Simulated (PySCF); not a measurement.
Gas-phase reaction: BF3 + BH2 → BH2F + BF2

Energies from PySCF (xtb for GFN2), thermal terms from the rigid-rotor harmonic-oscillator model, ideal gas at 1 bar. S°(298 K) at PBE0/def2-TZVP differs from the NASA 1993 table for BH2 (+14 J/mol/K); whether the harmonic model or the table's entry is off was not settled. † marks an energy on the PBE0/def2-TZVP geometry and frequencies; other levels use their own. 6-31G* has spherical d functions here. Open shells (unrestricted): BH2 (multiplicity 2), BF2 (multiplicity 2); the rest are closed-shell singlets. GFN2 has no spin-polarisation term. B3LYP is the form with VWN-RPA correlation. BH2F: computed as isolated molecules; such fragments, hydroxides, amides, oligomers or adducts are transient or little studied in the gas. The harmonic model lacks anharmonicity and excited electronic states, which grow with temperature; levels with a mode under 35 cm⁻¹ are left out.

ΔH° and ΔS° at 298 K: B3LYP/6-31G* 5 kJ, 20 J/K; B3LYP/def2-TZVP† -3 kJ, 20 J/K; GFN2-xTB -35 kJ, 19 J/K; HF/6-31G* 31 kJ, 21 J/K.

Q: With the heat capacities included, give log10 K (1 bar) at 600, 1000, 1200, 1400, 1600 K from B3LYP/6-31G*, B3LYP/def2-TZVP†, GFN2-xTB, HF/6-31G*.

A: 
```tsv
T (K)	B3LYP/6-31G*	B3LYP/def2-TZVP†	GFN2-xTB	HF/6-31G*
600	0.5	1.2	4.0	-1.7
1000	0.6	1.0	2.6	-0.7
1200	0.6	1.0	2.3	-0.5
1400	0.6	0.9	2.0	-0.3
1600	0.6	0.9	1.9	-0.2
```
